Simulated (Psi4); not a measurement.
C3H10BeGe, singlet, at the geometry of the source list; PBE/def2-TZVPP (Psi4).

The Psi4 input:
```
memory 2 GB

molecule {
0 1
Be    0.22580000    0.49930000    0.73020000
C    -0.77300000   -0.52140000   -0.25930000
C    -0.12210000   -1.87210000   -0.62130000
C    -1.14080000    0.19690000   -1.57560000
H    -1.74000000   -0.79060000    0.19040000
H    -0.79440000   -2.46970000   -1.24000000
H     0.80050000   -1.72580000   -1.18070000
H     0.11300000   -2.44840000    0.27280000
H    -1.66520000    1.13140000   -1.38270000
H    -1.78870000   -0.43490000   -2.18690000
H    -0.25230000    0.42300000   -2.16390000
Ge    1.47110000    1.70820000    2.00130000
H     2.17480000    1.00880000    3.13360000
H     2.64860000    2.48110000    1.47740000
H     0.84280000    2.81440000    2.80480000
}

set {
  basis def2-tzvpp
}

energy('pbe')
print_variables()
```

It wrote (shortened):

```
   => Loading Basis Set <=

    Name: DEF2-TZVPP
    Role: ORBITAL
    Keyword: BASIS

         ---------------------------------------------------------
                                   SCF
               by Justin Turney, Rob Parrish, Andy Simmonett
                          and Daniel G. A. Smith
                              RKS Reference
         ---------------------------------------------------------

  ==> Geometry <==

    Molecular point group: c1
    Full point group: C1

    Geometry (in Angstrom), charge = 0, multiplicity = 1:

       Center              X                  Y                   Z               Mass
    ------------   -----------------  -----------------  -----------------  -----------------
         BE          -0.446165478433    -0.309944642390    -0.236902065990     9.012183065000
         C           -1.444965478433    -1.330644642390    -1.226402065990    12.000000000000
         C           -0.794065478433    -2.681344642390    -1.588402065990    12.000000000000
         C           -1.812765478433    -0.612344642390    -2.542702065990    12.000000000000
         H           -2.411965478433    -1.599844642390    -0.776702065990     1.007825032230
         H           -1.466365478433    -3.278944642390    -2.207102065990     1.007825032230
         H            0.128534521567    -2.535044642390    -2.147802065990     1.007825032230
         H           -0.558965478433    -3.257644642390    -0.694302065990     1.007825032230
         H           -2.337165478433     0.322155357610    -2.349802065990     1.007825032230
         H           -2.460665478433    -1.244144642390    -3.154002065990     1.007825032230
         H           -0.924265478433    -0.386244642390    -3.131002065990     1.007825032230
         GE           0.799134521567     0.898955357610     1.034197934010    73.921177761000
         H            1.502834521567     0.199555357610     2.166497934010     1.007825032230
         H            1.976634521567     1.671855357610     0.510297934010     1.007825032230
         H            0.170834521567     2.005155357610     1.837697934010     1.007825032230

  Running in c1 symmetry.

  Rotational constants: A =      0.24984  B =      0.03041  C =      0.02817 [cm^-1]
  Rotational constants: A =   7489.92708  B =    911.80205  C =    844.56667 [MHz]
  Nuclear repulsion =  265.723132660323188

  Charge       = 0
  Multiplicity = 1
  Electrons    = 64
  Nalpha       = 32
  Nbeta        = 32

  ==> Algorithm <==
[...]
   @DF-RKS iter   7: -2211.57162648625626   -2.98310e-02   1.97560e-04 ADIIS/DIIS
   @DF-RKS iter   8: -2211.57381829699216   -2.19181e-03   7.61105e-05 DIIS
   @DF-RKS iter   9: -2211.57411673365641   -2.98437e-04   1.71888e-05 DIIS
   @DF-RKS iter  10: -2211.57413106442982   -1.43308e-05   4.74381e-06 DIIS
   @DF-RKS iter  11: -2211.57413273787552   -1.67345e-06   1.95905e-06 DIIS
   @DF-RKS iter  12: -2211.57413292162937   -1.83754e-07   5.44391e-07 DIIS
  Energy and wave function converged.

  ==> Post-Iterations <==

   Electrons on quadrature grid:
      Ntotal   =   64.0000075084 ; deviation = 7.508e-06

    Orbital Energies [Eh]
    ---------------------

    Doubly Occupied:

[...]
    Virtual:

[...]
     300A     23.363992

    Final Occupation by Irrep:
              A
    DOCC [    32 ]
    NA   [    32 ]
    NB   [    32 ]

  @DF-RKS Final Energy: -2211.57413292162937

   => Energetics <=

    Nuclear Repulsion Energy =            265.7231326603231878
    One-Electron Energy =               -3603.1828267592845805
    Two-Electron Energy =                1227.2877936173645139
    DFT Exchange-Correlation Energy =    -101.4022324400327335
    Empirical Dispersion Energy =           0.0000000000000000
    VV10 Nonlocal Energy =                  0.0000000000000000
    Total Energy =                      -2211.5741329216293707

Computation Completed

Properties will be evaluated at   0.000000,   0.000000,   0.000000 [a0]

Properties computed using the SCF density matrix

 Multipole Moments:

 ------------------------------------------------------------------------------------
     Multipole            Electronic (a.u.)      Nuclear  (a.u.)        Total (a.u.)
 ------------------------------------------------------------------------------------

 L = 1.  Multiply by 2.5417464519 to convert [e a0] to [Debye]
 Dipole X            :         12.7084357          -13.0460845           -0.3376488
 Dipole Y            :         15.4493212          -15.7269757           -0.2776544
 Dipole Z            :         18.4536336          -18.7924423           -0.3388088
 Magnitude           :                                                    0.5530733

 ------------------------------------------------------------------------------------

  Variable Map:
  ----------------------------------------------------------------------------
[...]
  Array Variable Map:
  ----------------------------------------------------------------------------
[...]
[...]
```
